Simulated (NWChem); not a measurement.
```
              SMILES   formula  geometry optimised at
-  -----------------  --------  ---------------------
A        [OH][Be][F]     BeHOF    PBE-D3(BJ)/def2-SVP
B  [F][Sb]([Br])[Br]    SbBr2F          PBE0/def2-SVP
C             C[Se]I    CH3ISe          PBE0/def2-SVP
D     O=C=N[SiH](F)F  CHF2NOSi          PBE0/def2-SVP
```

Q: Rank by dipole moment, lowest first, as NWChem gives it at B3LYP/def2-SVP; def2 core potentials past Kr. Flexible species stand in one conformer each, which need not be the lowest.

A: D (1.39 D), C (1.74 D), A (2.35 D), B (2.93 D)
